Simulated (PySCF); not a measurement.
Gas-phase reaction: 3 ZrCl2(OH)2 + 2 HOCl ⇌ 2 ZrCl4.H2O + 4 OH + ZrO2

Computed with PySCF (xtb for GFN2) and rigid-rotor harmonic-oscillator thermochemistry at 1 bar. † marks an energy on the PBE0/def2-TZVP geometry and frequencies; other levels use their own. MP2 and CCSD(T) freeze the core. Open shells (unrestricted): OH (multiplicity 2); the rest are closed-shell singlets. GFN2 has no spin-polarisation term. Spin-orbit splitting is ignored; it lowers the true energy and changes the entropy of OH. Zr: scalar-relativistic def2 core potential, no spin-orbit coupling. Adducts (ZrCl4.H2O) have no counterpoise correction, and HF, PBE, BLYP, B3LYP and PBE0 lack dispersion. ZrCl2(OH)2, ZrCl4.H2O: computed as isolated molecules; such fragments, hydroxides, amides, oligomers or adducts are transient or little studied in the gas. MP2 isn't extrapolated to the basis-set limit. CCSD(T) isn't extrapolated to the basis-set limit. Warning, large T1 diagnostic: ZrO2 (CCSD(T)/def2-SVP†).

CCSD(T)/def2-SVP† gives ΔH°(298 K) = 1009 kJ.

Question: What do PBE0/def2-TZVP, GFN2-xTB, MP2/def2-SVP† give?

Answer: PBE0/def2-TZVP: 1067 kJ; GFN2-xTB: 1576 kJ; MP2/def2-SVP†: 1026 kJ. For scale, ΔH°(298 K) is 1009 kJ at this level, 1112 kJ at ωB97M-V/def2-TZVP†, and runs from 774 to 1576 kJ over the 17 levels computed.
